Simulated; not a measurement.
# Relaxing random alloy of the hcp Co-W line, x = 0.1875 (64 atoms), part 2 of 4

Aim: bring random alloy of the hcp Co-W line, x = 0.1875 (64 atoms) to a nearby minimum of the energy and see what moves.

Kohn-Sham DFT, PBE, PAW (set soft_2), plane waves.

The cell: 52 Co and 12 W. The host structure and its lattice constant were typed by rule, without a check against the phase diagram. Spin–orbit coupling is left out.

So far. Step 2 (Single point at the start): The r.m.s. force component of 0.79 eV/Å sets the starting point.

## (3) Cell and atoms relaxed

The cell is relaxed with the atoms, since the starting lattice needn't suit this functional.

The input, input.yaml:

```yaml
crystal:
  lattice:
    - [10.17808, 0.0, 0.0]
    - [-5.08904, 8.81448, 0.0]
    - [0.0, 0.0, 8.38712]
  atoms:
    [... the 64 atom lines of step 2 ...]
magnetization:
  spin_polarized: true
kpoints:
  mp_grid: { grid: [2, 2, 2] }
hamiltonian:
  xc: pbe
scf:
  occupations: { method: fermi_dirac, width: 0.1 }
  lower_state_search: "off"
output:
  forces: true
relax:
  f_tol: 0.04
  max_steps: 150
  cell: {}
```

Run with:

```console
$ dft run input.yaml --threads 10 --pin off --max-ram 102400MiB --backend cuda --events-out ev --progress --plain --runs-dir out
```

Numbers of over 12 decimals in the logs are rounded to 6 here.

What it wrote:

```text
[...]
GPU FFT provider: cuFFT
GPU libraries: cuBLAS 13.8.2, cuFFT 12.4.0, cuSOLVER 12.3.4
Crystal: 64 atoms, lattice volume = 752.446 Å³
Basis set: ecut = 420 eV, 14597 PW (Γ), exchange–correlation on 144×144×120 points (8 copies of the dense FFT grid, shifted against one another)
Bands: 685, of which v1, the nominal top of the filled ones, is band 526 counted from 1 (525 counted from 0)
Symmetry: 1 space group operations
[...]
k-points: 8
[...]
Starting moments: Σ|m| = 88.4 μB on 52 of 64 sites
[...]
GPU buffer pool allocated for 311040 grid points (all kernels)
[...]
SCF iter   1: F=—  HF=-391262.369104 eV  |F-HF|=—  |Δ(HF+E_count)|=         —  Δρ=2.46e-1 (↑9.18e-2 ↓2.46e-1)  dr2=2.27e3  dr2_m=6.15e1  M=42.927 μB ∫|m|=49.737 μB  β_m=0.30  ethr=3.10e-3  ⟨swp⟩=4.0  Hψ=31910  notcnv=0  defer=754
[...]
SCF iter  52: F=-391169.959598 eV  HF=-391169.959598 eV  |F-HF|=6.93e-9  |Δ(HF+E_count)|=   3.78e-9  Δρ=1.20e-6 (↑1.09e-6 ↓1.20e-6)  dr2=8.29e-9  dr2_m=6.90e-9  M=56.647 μB ∫|m|=67.499 μB  ethr=9.51e-12  ⟨swp⟩=1.5  Hψ=20706  notcnv=0
SCF 1 converged in 52 iterations: F = -391169.959598 eV  dr2 = 8.29e-9
[...]
relax step   1: F+E_penalty+E_count = -391169.95959769 eV  Δ(F+E_penalty+E_count) = +0.000e0 eV  max|allowed force component| = 2.955e0 eV/Å  Δτ_max = 0.0000 Å  P = +2.947 GPa  Ω = 752.446 Å³  (52 SCF iters, dr2 threshold 1.00e-7 eV, accepted)
[...]
relax step   2: F+E_penalty+E_count = -391173.00639798 eV  Δ(F+E_penalty+E_count) = -3.047e0 eV  max|allowed force component| = 5.673e-1 eV/Å  Δτ_max = 0.1649 Å  P = -2.068 GPa  Ω = 759.430 Å³  energy of the carried Pulay correction = -6.607e-3 eV  (30 SCF iters, dr2 threshold 6.40e-6 eV, accepted)
[...]
relax step   3: F+E_penalty+E_count = -391173.45739852 eV  Δ(F+E_penalty+E_count) = -4.510e-1 eV  max|allowed force component| = 3.223e-1 eV/Å  Δτ_max = 0.0896 Å  P = +3.054 GPa  Ω = 740.831 Å³  energy of the carried Pulay correction = +1.113e-2 eV  (29 SCF iters, dr2 threshold 6.40e-6 eV, accepted)
[...]
relax step   4: F+E_penalty+E_count = -391173.58638180 eV  Δ(F+E_penalty+E_count) = -1.290e-1 eV  max|allowed force component| = 9.618e-2 eV/Å  Δτ_max = 0.0407 Å  P = -0.079 GPa  Ω = 750.753 Å³  energy of the carried Pulay correction = +1.611e-3 eV  (27 SCF iters, dr2 threshold 6.40e-6 eV, accepted)
[...]
relax step   5: F+E_penalty+E_count = -391173.59035614 eV  Δ(F+E_penalty+E_count) = -3.974e-3 eV  max|allowed force component| = 1.650e-2 eV/Å  Δτ_max = 0.0093 Å  P = +0.010 GPa  Ω = 750.507 Å³  energy of the carried Pulay correction = +1.845e-3 eV  (23 SCF iters, dr2 threshold 5.78e-7 eV, accepted)
[...]
relax step   6: F+E_penalty+E_count = -391173.59045661 eV  Δ(F+E_penalty+E_count) = -1.005e-4 eV  max|allowed force component| = 1.654e-2 eV/Å  Δτ_max = 0.0000 Å  P = +0.012 GPa  Ω = 750.507 Å³  stress off target by 2.53e-2 GPa  SCF on the basis re-selected at this cell (its energy is not comparable with the rows above)  (17 SCF iters)
basis re-selected at this cell: Δ(F+E_penalty+E_count) = -1.005e-4 eV, ΔP = +0.002 GPa vs the last step (what re-selecting the basis moved, of the pressure what is left beyond the Pulay correction that the steps carried, after the strain that the cell walked since its last selection, [...]
SCF converged after 17 iterations
Magnetization: 54.8761 μB (553.4381 up, 498.5619 down)
Absolute magnetization: 65.8790 μB (∫|ρ↑−ρ↓|, with the PAW one-centre terms)
[...]
Per-site moments (μB) at R_I (Å): [(1.139359, 1.015734), (-0.158420, 1.012192), (-0.129570, 1.025403), (1.062052, 1.010301), (1.262040, 1.010301), [...]
Free energy (F): -391173.590457 eV
[...]
Internal energy: -391171.255341 eV  (E = F + TS)
E sigma→0 (E₀):  -391172.422899 eV
Entropy (-TS):   -2.335115 eV (-36.486 meV/atom)
Fermi energy:    19.708477 eV
[...]
--- Forces (eV/Å), atoms counted from 1 ---
  atom   1  Co     0.00570320    -0.00569536    -0.00227543
  atom   2  W     -0.00814606     0.00560102    -0.00445422
  atom   3  W     -0.00128125    -0.00763771    -0.00341281
  atom   4  Co    -0.00446250     0.00616250    -0.00324321
  atom   5  Co     0.00190645    -0.00050273    -0.00268450
  atom   6  W      0.00184336    -0.00586110     0.00611466
  atom   7  Co    -0.00093948    -0.00136479    -0.00588523
  atom   8  Co     0.00398798    -0.00410790    -0.00014348
  atom   9  Co     0.00175340     0.00497405    -0.00233996
  atom  10  Co     0.00202470     0.00849179    -0.00696239
  atom  11  W     -0.00025737     0.00038606    -0.00468524
  atom  12  Co    -0.00983716     0.00109878     0.00467181
  atom  13  W     -0.00661419     0.00027418     0.00281965
  atom  14  Co     0.00596402     0.00025700     0.00378942
[...]
atom  63  Co     0.00609559     0.00062872     0.00170403
  atom  64  Co     0.00646605     0.00155106    -0.00322079
  max |Σ_I F_I| component: 1.46e-6 eV/Å
--- Stress (GPa, compression-positive) ---
        0.012528      -0.006604       0.002028
       -0.006605       0.020968       0.005737
        0.002028       0.005737       0.002020
  P = ⅓ Tr σ = 0.0118 GPa (0.118 kbar)
--- Band table (eV; the first three rows and the last of 16) ---
[...]
--- Relaxed structure (5 steps of the walk, 5 accepted, 1 SCFs on fresh bases) ---
  F+E_penalty+E_count = -391173.59045661 eV   max|allowed force component| = 1.654e-2 eV/Å   (the final SCF, on the basis selected at the relaxed cell)
  cell:  # Å, volume = 750.5071 Å³
    - [10.236355, -0.023828, -0.010500]
    - [-5.138813, 8.892574, -0.014326]
    - [-0.00865223, -0.018627, 8.255991]
  atoms:
    - { symbol: Co, position: [-0.00469606, 0.998845, 0.998050] }
    - { symbol: W, position: [0.089020, 0.167202, 0.239866] }
    - { symbol: W, position: [-0.00630808, 1.003494, 0.511389] }
    - { symbol: Co, position: [0.084595, 0.168112, 0.756266] }
[...]
- { symbol: Co, position: [0.831393, 0.919682, 0.756387] }
```

Elapsed: 40 s, on 1 × NVIDIA H100 80GB HBM3 with 10 threads of AMD EPYC 7R13 (Zen 3), shared host; peak memory 1.7 GiB; 3.3 min of CPU time.

That memory is the host's; the program planned up to 26.3 GiB on the GPU.

The program notes that the band table was not solved further than the SCF left it.

Relaxation path:

```
step  energy less that of the first step (eV)  largest force component (eV/Å)  pressure (GPa)  volume (Å³)
   1                                   0.0000                          2.9553            2.95       752.45
   2                                  -3.0468                          0.5673           -2.07       759.43
   3                                  -3.4978                          0.3223            3.05       740.83
   4                                  -3.6268                          0.0962           -0.08       750.75
   5                                  -3.6308                          0.0165            0.01       750.51
  6*                                  -3.6309                          0.0165            0.01       750.51
```

Relaxation steps marked * repeat the geometry before them on a plane-wave basis chosen anew for their cell, so energy and pressure can jump there.

```
     cell as run  before   after  change
           a (Å)  10.178  10.236  +0.6 %
           b (Å)  10.178  10.271  +0.9 %
           c (Å)   8.387   8.256  -1.6 %
           α (°)   90.00   90.16  +0.2 %
           β (°)   90.00   90.12  +0.1 %
           γ (°)  120.00  120.16  +0.1 %
volume (Å³/atom)   11.76   11.73  -0.3 %
```

The atoms that moved most (Å, as changes of fractional coordinates times the final cell):

```
atom      dx      dy      dz  length
  W6  -0.039   0.103  -0.167   0.200
 W58  -0.129  -0.130   0.016   0.184
 W31   0.086   0.062  -0.145   0.179
 W11  -0.082  -0.110   0.104   0.172
 W27   0.124  -0.085  -0.038   0.155
  W3  -0.118   0.046   0.088   0.154
 W24   0.050  -0.067   0.128   0.153
Co26   0.099   0.042  -0.094   0.143
```

The relaxation changed the energy by -56.7 meV/atom, and atoms moved by 0.094 Å r.m.s., 0.2 Å at most.

## (4) Local order after relaxation

Bonds before and after, by the cutoffs listed below:

```
 pair  bonds before  bonds after  mean before (Å)  mean after (Å)  spread before (Å)  spread after (Å)
Co-Co           255          255            2.552           2.536              0.026             0.055
 Co-W           114          114            2.553           2.567              0.030             0.073
  W-W            15           15            2.557           2.705              0.037             0.054
```

Density 11.7 g/cm³, 11.73 Å³ an atom.

g(r), total and by pair (bins of 0.2 Å):

```
r (Å)  total  Co-Co  Co-W   W-W
 2.40   2.06   2.43  1.49  0.00
 2.60   6.29   6.33  6.41  4.10
 2.80   0.27   0.00  0.38  4.41
 3.00   0.00   0.00  0.00  0.00
 3.20   0.00   0.00  0.00  0.00
 3.40   0.20   0.09  0.40  0.35
 3.60   1.71   1.96  1.18  1.61
 3.80   0.26   0.11  0.57  0.30
 4.00   0.20   0.20  0.18  0.27
 4.20   0.53   0.54  0.54  0.45
 4.40   3.33   3.56  2.90  2.58
 4.60   0.83   0.57  1.21  2.37
 4.80   1.66   1.90  1.23  0.91
 5.00   1.11   0.91  1.56  0.99
 5.20   0.60   0.59  0.64  0.46
 5.40   0.02   0.00  0.05  0.14
 5.60   0.67   0.65  0.77  0.13
 5.80   1.04   1.01  1.14  0.74
 6.00   1.10   1.15  1.05  0.68
 6.20   0.99   0.88  1.15  1.51
 6.40   1.05   1.05  1.11  0.41
 6.60   1.42   1.40  1.51  1.23
 6.80   2.46   2.58  2.28  1.88
 7.00   0.22   0.15  0.36  0.51
 7.20   0.40   0.39  0.40  0.56
 7.40   0.63   0.66  0.54  0.83
 7.60   0.54   0.49  0.64  0.65
 7.80   0.96   0.94  1.04  0.75
```

Neighbours by pair of elements; one cutoff, the widest of the pairs' first minima of g(r), serves all pairs of this metal:

```
pair A-B  cutoff (Å)  bonds  mean length (Å)  spread (Å)  shortest (Å)  B about A  A about B
   Co-Co        3.12    255             2.54       0.055          2.42       9.81       9.81
    Co-W        3.12    114             2.57       0.073          2.43       2.19        9.5
     W-W        3.12     15             2.71       0.054          2.61        2.5        2.5
```

How many atoms have how many bonded neighbours:

```
element  mean  12
     Co    12  52
      W    12  12
```

First main peaks of g(r), for some of the pairs, lie near 2.53 Å (Co-Co), 2.56 Å (Co-W) and 2.70 Å (W-W). Counting bonds as in the table, all Co atoms have 12 and all W atoms have 12 bonded neighbours.

(Part 2 of 4 ends here.)

[Logs are printed without paths, hosts, clocks, repeated set-up lines and the standing remarks that a program may print on its own settings, such as how far it seeks lower states.]

[Hosts, paths, dates, database ids (printed as entryN), source tags and the programs' standing remarks are cut or masked in the printed files.]
